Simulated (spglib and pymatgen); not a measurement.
**LaGe2IrRu structure problem**

This cell was written in a non-standard basis with a shifted origin.

```yaml
crystal:
  lattice:
    - [0.98229, -4.27852, 4.10490]
    - [-0.90232, 4.85588, -10.08664]
    - [4.03415, 0.89223, -4.36469]
  atoms:
    - { symbol: Ge, position: [0.82274, 0.50765, 0.09004] }
    - { symbol: Ge, position: [0.08338, 0.50765, 0.82940] }
    - { symbol: Ir, position: [0.70306, 0.00765, 0.20972] }
    - { symbol: La, position: [0.45306, 0.50765, 0.45972] }
    - { symbol: Ru, position: [0.20306, 0.00765, 0.70972] }
```

Find the space group, the conventional cell and the occupied Wyckoff positions.

Tetragonal, point group -42m, Pearson symbol tI10; the primitive cell holds 5 atoms. Sites, in one of the equivalent choices of origin:

Space group I-4m2 (No. 119); a = 4.2836 Å, b = 4.2836 Å, c = 10.3819 Å, α = 90.00°, β = 90.00°, γ = 90.00°

```tsv
atom	site	symmetry	x	y	z
La	2a	-4m2	0.0000	0.0000	0.0000
Ge	4e	2mm.	0.0000	0.0000	0.3697
Ru	2c	-4m2	0.0000	0.5000	0.2500
Ir	2d	-4m2	0.5000	0.0000	0.2500
```

Coordinates from mp-1222835 of the Materials Project (computed, not measured). Analysis: spglib and pymatgen, 0.01 Å.
